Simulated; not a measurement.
# Habitual settings against a tight run: ZrIr2 (P1, 6 atoms in the cell)

Self-consistent single point.

```
ZrIr2
1.0
    0.00000     3.71867     3.71867
    3.71867     0.00000     3.71867
    3.71867     3.71867     0.00000
Zr Ir
2 4
Cartesian
 -0.00012  -0.00232   0.00994
  1.84444   1.83783   1.86928
  4.64423   2.81692   2.79464
  2.78618   2.80906   4.63915
  2.77351   4.61971   2.79790
  4.68578   4.65281   4.62311
```

Computed with LDA (PW92), PAW files made with PBE (plane waves).

Base settings: basis.ecutwfc = 30.9 Ry; kpoints.mp_grid.grid = 6 6 6; hamiltonian.xc = lda; hamiltonian.pseudopotentials = {kind: paw} (the program's default PAW files); scf.occupations.method = fermi_dirac; scf.occupations.width = 0.0073 Ry.

Tight run (finer mesh or higher cutoff; not a proven limit): basis.ecutwfc: 30.9 Ry → 43.4 Ry; kpoints.mp_grid.grid: 6 6 6 → 9 9 9; scf.convergence.dr2_threshold: default (1e-07 eV) → 1e-09 eV. It gave Fermi level (on the code's own zero) 20.09 eV; pressure -13.20 GPa; largest force (vector length) 0.650 eV/Å.

Quick runs, as changes from the base:
- A: the base itself
- B: basis.ecutwfc: 30.9 Ry → 21.7 Ry; kpoints.mp_grid.grid: 6 6 6 → 8 8 8; hamiltonian.xc: lda → pbesol; scf.occupations.width: 0.0073 Ry → 0.02 Ry [PBEsol]
- C: basis.ecutwfc: 30.9 Ry → 15.4 Ry; kpoints.mp_grid.grid: 6 6 6 → 8 8 8; scf.occupations.method: fermi_dirac → gaussian; scf.occupations.width: 0.0073 Ry → 0.0367 Ry
- D: basis.ecutwfc: 30.9 Ry → 18.4 Ry; kpoints.mp_grid.shift: default → 0.5 0.5 0.5
- E: kpoints.mp_grid.grid: 6 6 6 → 4 4 4; scf.occupations.method: fermi_dirac → methfessel_paxton; scf.occupations.width: 0.0073 Ry → 0.0367 Ry; scf.convergence.dr2_threshold: default (1e-07 eV) → 0.0001 eV
- F: basis.ecutwfc: 30.9 Ry → 24.6 Ry; kpoints.mp_grid.shift: default → 0.5 0.5 0.5

Energies are extrapolated to zero smearing width, which holds to low order in the width alone.

Dashes: energy of B, another energy zero.

† marks runs with another functional, U, potentials or spin treatment: their distance from the tight run is not a convergence error alone.

The count of work is k-points × plane waves × bands × iterations; it is no time. 

Pressures in the table are the program's without its Pulay estimate, at a fixed set of plane waves; the tight run's value above holds the estimate.

The starting cell comes from a database of computed structures (which also holds hypothetical and non-ambient phases and stackings), without a prior relaxation at this level. Its atoms were displaced at random from the sites of space group no. 227. Spin polarisation is off. In the base run, with a pressure of about -13 GPa the cell is away from its equilibrium volume at this level.

| run | energy less tight (meV/atom) | pressure less tight (GPa) | largest miss in a force vector (eV/Å) | count of work / tight |
|---|---|---|---|---|
| A | -0.1 | -0.03 | 0.006 | 0.16 |
| B† | – | -1.51 | 0.084 | 0.25 |
| C | 3496.1 | -173.11 | 0.412 | 0.14 |
| D | 684.0 | -45.97 | 0.025 | 0.073 |
| E | 6.2 | -0.17 | 0.031 | 0.048 |
| F | 8.8 | -0.91 | 0.004 | 0.11 |

Among the runs at the tight run's level, the energy misses run from 0.1 to 3496.1 meV/atom.

Keys are those of the program.
